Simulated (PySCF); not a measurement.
The scaffold SiH2Cl-X carries different groups X. All species are isolated molecules in the gas phase. One relaxed conformer stands for each flexible species; it need not be the lowest. Strings in code marks are SMILES.

These are PBE-D3(BJ)/def2-TZVP // PBE0-D4/def2-TZVP (PySCF) values and carry that method's errors. All candidates: neutral, multiplicity 1. Delta-SCF ions had no search for a lower state. 

HOMO: -6.65 eV
vertical ionisation energy (Delta-SCF): 9.89 eV
LUMO: -2.07 eV

Problem. Say which member has these values.
A. `CN[SiH2]Cl` (C–N–Si–Cl torsion 69°)
B. `O[SiH2]Cl` (H–O–Si–Cl torsion 61°)
C. `[SiH3]O[SiH2]Cl` (Si–O–Si–Cl torsion 41°)
D. `O=C(O)[SiH2]Cl` (Si–C–O–H torsion -180°, O–C–Si–Cl torsion 179°)

Solution. D, `O=C(O)[SiH2]Cl` (Si–C–O–H torsion -180°, O–C–Si–Cl torsion 179°). The others give `O[SiH2]Cl` (H–O–Si–Cl torsion 61°): -7.47 eV, 10.73 eV, -0.70 eV; `CN[SiH2]Cl` (C–N–Si–Cl torsion 69°): -5.96 eV, 9.24 eV, -0.28 eV; `[SiH3]O[SiH2]Cl` (Si–O–Si–Cl torsion 41°): -7.41 eV, 10.15 eV, -1.00 eV
